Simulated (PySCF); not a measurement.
Gas-phase reaction: 2 SnH3Cl + H2 ⇌ 2 SnH4 + Cl2

Method: PySCF energies plus ideal-gas RRHO corrections (1 bar). † marks an energy on the PBE0/def2-TZVP geometry and frequencies; other levels use their own. CCSD(T) freezes the core. All species are closed-shell singlets. B3LYP is the form with VWN-RPA correlation. Sn: scalar-relativistic def2 core potential, no spin-orbit coupling. SnH3Cl: computed as isolated molecules; such fragments, hydroxides, amides, oligomers or adducts are transient or little studied in the gas. CCSD(T) isn't extrapolated to the basis-set limit; its ΔH°(298 K) is 327.9 kJ in def2-SVP and 324.8 kJ in def2-TZVPP. The harmonic model lacks anharmonicity and excited electronic states, which grow with temperature; levels with a mode under 35 cm⁻¹ are left out.

```json
[
 {"level": "B3LYP/def2-TZVP†", "ΔE electronic, kJ": "320", "ΔH°(298 K), kJ": "319", "ΔS°(298 K), J/K": "-3", "ΔG°(600 K), kJ": "322"},
 {"level": "CCSD(T)/def2-SVP†", "ΔE electronic, kJ": "329", "ΔH°(298 K), kJ": "328", "ΔS°(298 K), J/K": "-3", "ΔG°(600 K), kJ": "331"},
 {"level": "PBE/def2-SVP", "ΔE electronic, kJ": "317", "ΔH°(298 K), kJ": "315", "ΔS°(298 K), J/K": "-3", "ΔG°(600 K), kJ": "318"},
 {"level": "PBE/def2-TZVP†", "ΔE electronic, kJ": "311", "ΔH°(298 K), kJ": "310", "ΔS°(298 K), J/K": "-3", "ΔG°(600 K), kJ": "313"},
 {"level": "PBE0/def2-QZVP†", "ΔE electronic, kJ": "323", "ΔH°(298 K), kJ": "321", "ΔS°(298 K), J/K": "-3", "ΔG°(600 K), kJ": "325"},
 {"level": "PBE0/def2-SVP†", "ΔE electronic, kJ": "331", "ΔH°(298 K), kJ": "329", "ΔS°(298 K), J/K": "-3", "ΔG°(600 K), kJ": "333"},
 {"level": "LDA/def2-TZVP†", "ΔE electronic, kJ": "298", "ΔH°(298 K), kJ": "297", "ΔS°(298 K), J/K": "-3", "ΔG°(600 K), kJ": "300"}
]
```
ΔH° is lowest at LDA/def2-TZVP† and highest at PBE0/def2-SVP†. No reference value is set beside these.
